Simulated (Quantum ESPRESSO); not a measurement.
**Worked example: self-consistent single point of La2SiO5 (P1, 32 atoms in the cell) in Quantum ESPRESSO**

Method of the run: PBEsol, GBRV 1.5 ultrasoft (PBESOL) pseudopotentials (plane waves; Quantum ESPRESSO 7.5).

This input was run:

```fortran
&CONTROL
 calculation = 'scf'
 prefix = 'scf'
 outdir = './tmp'
 pseudo_dir = './'
 tprnfor = .true.
 tstress = .true.
/
&SYSTEM
 ibrav = 0
 nat = 32
 ntyp = 3
 ecutwfc = 40
 ecutrho = 200
 occupations = 'fixed'
 nbnd = 120
/
&ELECTRONS
 conv_thr = 1e-10
/
ATOMIC_SPECIES
La   138.9055  la_pbesol_v1.uspp.F.UPF
Si    28.0850  si_pbesol_v1.uspp.F.UPF
O     15.9990  o_pbesol_v1.2.uspp.F.UPF
ATOMIC_POSITIONS {angstrom}
La    1.4153256702    0.8323617330    6.3066955692
La    7.6617359652   -0.8576674693    3.1180151147
La    4.7816548057    0.8785682243    7.8251762763
La    4.2863239338   -0.8507992225    1.5717881606
La    2.3615876910   -1.7570765409    9.0941197078
La    6.6302234200    1.7295154542    0.3439931857
La    3.7619797117   -1.7545216518    5.0396734664
La    5.2664174854    1.7465609697    4.3543901408
Si    0.8402862990   -0.5971604022    2.9279260098
Si    8.2074739942    0.5885336869    6.4756783131
Si   11.0969786738   -0.5912189635    1.7755243503
Si   -2.0480969442    0.6405477055    7.6518234514
O     0.5225818281    0.0939001043    1.4665389039
O     8.5441113587   -0.1041866165    7.9479341118
O    11.4473200961    0.1059380371    3.2538078469
O    -2.3933847341   -0.1111182950    6.2080014340
O     8.7441703825   -0.4213664104    5.2986101835
O     0.3068775731    0.4187058018    4.1214572894
O    -2.5776897270   -0.3978896224    8.8149148565
O    11.6397572989    0.4164293075    0.5679975096
O     1.6597896716   -1.5598567204    6.4662694533
O     7.4004033988    1.5242362800    2.9186678425
O     4.4730150981   -1.5469695073    7.6302273400
O     4.6034019529    1.5556385104    1.7643260177
O     9.5114967545   -0.9519446400    1.5307338868
O    -0.4924558330    0.9079476873    7.8911136406
O     2.4374329082   -0.8934852528    3.1676494397
O     6.6324661239    0.9523005625    6.3002157939
O     2.4637373780    0.5992184094    8.4272585340
O     6.5511033121   -0.6124404011    1.0019446685
O     3.6550944326    0.6474476681    5.7128543047
O     5.3659543525   -0.6301413778    3.7171211965
K_POINTS {automatic}
3 3 2  0 0 0
CELL_PARAMETERS {angstrom}
   7.4168450000    -3.5239850000     0.0000000000
   7.4168450000     3.5239850000     0.0000000000
  -5.7863710000     0.0000000000     9.4182780000
```

The program printed (abridged):

```
     G-vector sticks info
     --------------------
     sticks:   dense  smooth     PW     G-vecs:    dense   smooth      PW
     Sum        2955    2379    667               158631   113553   16781

     bravais-lattice index     =            0
     lattice parameter (alat)  =      15.5174  a.u.
     unit-cell volume          =    3322.3957 (a.u.)^3
     number of atoms/cell      =           32
     number of atomic types    =            3
     number of electrons       =       224.00
     number of Kohn-Sham states=          120
     kinetic-energy cutoff     =      40.0000  Ry
     charge density cutoff     =     200.0000  Ry
     scf convergence threshold =      1.0E-10
     mixing beta               =       0.7000
     number of iterations used =            8  plain     mixing
     Exchange-correlation= SLA  PW   PSX  PSC
                           (   1   4  10   8   0   0   0)

     crystal axes: (cart. coord. in units of alat)
               a(1) = (   0.903231  -0.429155   0.000000 )
               a(2) = (   0.903231   0.429155   0.000000 )
               a(3) = (  -0.704670   0.000000   1.146968 )

     reciprocal axes: (cart. coord. in units 2 pi/alat)
               b(1) = (  0.553568 -1.165081  0.340099 )
               b(2) = (  0.553568  1.165081  0.340099 )
               b(3) = ( -0.000000  0.000000  0.871864 )

     ./la_pbesol_v1.uspp.F.UPF
     Pseudo is Ultrasoft + core correction, Zval = 11.0
     Using radial grid of  995 points,  8 beta functions with:
     Q(r) pseudized with  8 coefficients,  rinner =    1.700   1.700   1.700
                                                       1.700   1.700   1.700
                                                       1.700

     ./si_pbesol_v1.uspp.F.UPF
     Pseudo is Ultrasoft + core correction, Zval =  4.0
     Using radial grid of  899 points,  6 beta functions with:
   [... lines left out ...]
        32        O      tau(  32) = (   0.6534715  -0.0767393   0.4526749  )

     number of k points=    10
                       cart. coord. in units 2pi/alat
        k(    1) = (   0.0000000   0.0000000   0.0000000), wk =   0.1111111
        k(    2) = (   0.0000000   0.0000000  -0.4359321), wk =   0.1111111
        k(    3) = (   0.1845227   0.3883605   0.1133665), wk =   0.2222222
        k(    4) = (   0.1845227   0.3883605  -0.3225656), wk =   0.2222222
        k(    5) = (   0.3690455   0.0000000   0.2267330), wk =   0.2222222
        k(    6) = (   0.3690455   0.0000000  -0.2091991), wk =   0.2222222
        k(    7) = (  -0.0000000  -0.7767210  -0.0000000), wk =   0.2222222
        k(    8) = (  -0.0000000  -0.7767210  -0.4359321), wk =   0.2222222
        k(    9) = (  -0.1845227   0.3883605  -0.1133665), wk =   0.2222222
        k(   10) = (  -0.1845227   0.3883605   0.3225656), wk =   0.2222222

     Dense  grid:   158631 G-vectors     FFT dimensions: (  72,  72,  96)

     Smooth grid:   113553 G-vectors     FFT dimensions: (  64,  64,  90)

     Initial potential from superposition of free atoms

     starting charge     223.7623, renormalised to     224.0000

     negative rho (up, down):  6.066E-01 0.000E+00
     Self-consistent Calculation

     iteration #  1     ecut=    40.00 Ry     beta= 0.70
     Davidson diagonalization with overlap
     ethr =  1.00E-02,  avg # of iterations =  2.0

     negative rho (up, down):  5.920E-01 0.000E+00

     total energy              =   -1500.40863526 Ry
     estimated scf accuracy    <       9.78997139 Ry

     iteration #  2     ecut=    40.00 Ry     beta= 0.70
     Davidson diagonalization with overlap
     ethr =  4.37E-03,  avg # of iterations =  5.5

     negative rho (up, down):  3.280E-01 0.000E+00

     total energy              =   -1499.54391908 Ry
     estimated scf accuracy    <      26.26727261 Ry

     iteration #  3     ecut=    40.00 Ry     beta= 0.70
     Davidson diagonalization with overlap
     ethr =  4.37E-03,  avg # of iterations =  4.9

     negative rho (up, down):  3.571E-01 0.000E+00

     total energy              =   -1505.02010573 Ry
     estimated scf accuracy    <       1.82673218 Ry

   [... 13 blocks of this kind left out ...]

     iteration # 17     ecut=    40.00 Ry     beta= 0.70
     Davidson diagonalization with overlap
     ethr =  4.62E-13,  avg # of iterations =  2.0

     negative rho (up, down):  4.632E-01 0.000E+00

     total energy              =   -1505.28232411 Ry
     estimated scf accuracy    <          2.6E-10 Ry

     iteration # 18     ecut=    40.00 Ry     beta= 0.70
     Davidson diagonalization with overlap
     ethr =  1.16E-13,  avg # of iterations =  4.0

     negative rho (up, down):  4.632E-01 0.000E+00
     End of self-consistent calculation

          k = 0.0000 0.0000 0.0000 ( 14191 PWs)   bands (ev):

   -22.6242 -22.5224 -22.4838 -22.4247 -22.3976 -22.3651 -22.3219 -22.2510
   -10.9642 -10.8890 -10.7751 -10.6906 -10.1491  -9.9826  -9.9526  -9.8463
    -9.8045  -9.7076  -9.6279  -9.5626  -9.5140  -9.4408  -9.3109  -9.1676
    -9.1253  -9.0755  -8.9921  -8.9279  -6.4323  -6.2982  -6.2722  -6.1546
    -6.1460  -6.0944  -6.0541  -6.0228  -6.0084  -5.9870  -5.9327  -5.8279
    -5.8198  -5.7876  -5.7567  -5.6563  -5.6253  -5.5942  -5.4892  -5.4712
    -4.9551  -4.6810  -4.6387  -4.3814   1.4987   1.7333   1.8649   1.9624
     3.2118   3.3249   3.3635   3.4212   3.4614   3.4986   3.5193   3.5641
     3.6202   3.6467   3.7788   3.8364   4.5289   4.7843   4.8237   4.8650
     4.9299   4.9447   4.9632   5.0327   5.1668   5.2500   5.2873   5.3119
     5.3870   5.4674   5.5166   5.5301   5.7293   5.7856   5.8070   5.8286
     5.8886   5.9205   5.9925   6.0361   6.0718   6.1815   6.1910   6.2887
     6.3061   6.3540   6.4058   6.5218   6.5540   6.6018   6.6239   6.6829
     6.7238   6.7777   6.8383   6.8692   6.8793   6.9815   7.1288   7.1844
    11.7350  11.9188  12.0709  12.2164  12.2620  12.2809  12.3060  12.3654

          k = 0.0000 0.0000-0.4359 ( 14214 PWs)   bands (ev):

   -22.6197 -22.5218 -22.4914 -22.4253 -22.3991 -22.3688 -22.3125 -22.2522
   -10.9019 -10.8346 -10.7840 -10.7676 -10.1549 -10.0797  -9.9380  -9.8772
    -9.7369  -9.7212  -9.6472  -9.5948  -9.4888  -9.4554  -9.3986  -9.2434
    -9.0754  -9.0389  -8.8709  -8.8570  -6.3208  -6.2890  -6.2207  -6.1995
    -6.1702  -6.1107  -6.0958  -6.0814  -5.9448  -5.9289  -5.8935  -5.8729
    -5.8445  -5.8119  -5.7368  -5.7077  -5.6660  -5.6355  -5.5507  -5.5254
    -4.8648  -4.8182  -4.4428  -4.3929   1.5803   1.7045   1.8367   1.9270
     3.1295   3.1461   3.2966   3.3680   3.4251   3.4883   3.5985   3.6187
     3.6827   3.7361   3.8021   3.8451   4.6971   4.7540   4.8730   4.9318
     4.9496   4.9830   5.0876   5.1137   5.2392   5.2793   5.3527   5.3745
     5.3939   5.4490   5.5463   5.5606   5.6040   5.6781   5.7212   5.7798
   [... lines left out ...]
     highest occupied, lowest unoccupied level (ev):     7.1844   11.7350
!    total energy              =   -1505.28232411 Ry
   [... lines left out ...]

     negative rho (up, down):  4.632E-01 0.000E+00

     Forces acting on atoms (cartesian axes, Ry/au):

     atom    1 type  1   force =    -0.01755439    0.01003638   -0.00204524
     atom    2 type  1   force =     0.00266832   -0.00786288    0.01000552
     atom    3 type  1   force =    -0.00535554    0.00577477    0.00188747
     atom    4 type  1   force =    -0.01224103   -0.00325678   -0.00111900
     atom    5 type  1   force =     0.00672550   -0.00476740   -0.01714721
     atom    6 type  1   force =     0.01394659    0.01335143   -0.00711595
   [... 21 lines left out ...]
     atom   28 type  3   force =    -0.01155869   -0.00623464   -0.01168538
     atom   29 type  3   force =     0.00362226   -0.00039808    0.00023368
     atom   30 type  3   force =     0.00106949   -0.00371882    0.00247461
     atom   31 type  3   force =     0.00992678   -0.00520390   -0.00470526
     atom   32 type  3   force =     0.00325716    0.00622888   -0.00221890

     Total force =     0.136970     Total SCF correction =     0.000008

     negative rho (up, down):  4.632E-01 0.000E+00
          total   stress  (Ry/bohr**3)                   (kbar)     P=      -10.42
  -0.00002767   0.00000060  -0.00000839           -4.07        0.09       -1.23
   0.00000060  -0.00005274  -0.00000398            0.09       -7.76       -0.59
  -0.00000839  -0.00000398  -0.00013211           -1.23       -0.59      -19.43

   JOB DONE.
```

The run converged in 18 iterations.

The starting cell comes from a database of computed structures (which also holds hypothetical and non-ambient phases and stackings), without a prior relaxation at this level. Its atoms were displaced at random from the sites of space group no. 15. Forces in this geometry exceed 1 eV/Å.

Cost on one core of a shared machine: roughly 20 min.
